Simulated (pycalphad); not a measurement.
# Phase fractions of Ti-36.93Mn (at.%)

All values are pycalphad results on the COST 507 light-alloy database (1999) (1 atm), not direct measurements. The data set is of 1999 and partly superseded. Phase fractions are per mole of atoms. Kinetics are ignored, which matters at the lower temperatures.

| T (°C) | LIQUID | BCC_A2 | BETA_TIMN | ALPHA_TIMN | HCP_A3 |
|---|---|---|---|---|---|
| 1197 | 1.000 | - | - | - | - |
| 1117 | - | 0.626 | 0.374 | - | - |
| 1037 | - | 0.589 | 0.411 | - | - |
| 957 | - | 0.557 | 0.443 | - | - |
| 877 | - | 0.496 | - | 0.504 | - |
| 797 | - | (withheld) | - | (withheld) | - |
| 717 | - | 0.442 | - | 0.558 | - |
| 637 | - | 0.420 | - | 0.580 | - |
| 557 | - | (withheld) | - | (withheld) | - |
| 477 | - | - | - | 0.737 | 0.263 |
| 397 | - | - | - | 0.738 | 0.262 |
| 317 | - | - | - | 0.738 | 0.262 |
| 237 | - | - | - | 0.739 | 0.261 |

### Question
Fill in the missing entries.

### Answer

- 797, BCC_A2: 0.468
- 797, ALPHA_TIMN: 0.532
- 557, BCC_A2: 0.401
- 557, ALPHA_TIMN: 0.599

Database names, with the compositions (at.%) that they take in these runs: BETA_TIMN: Mn 52 Ti 48; ALPHA_TIMN: Ti 50 Mn 50. BCC_A2 is bcc; HCP_A3 is hcp.
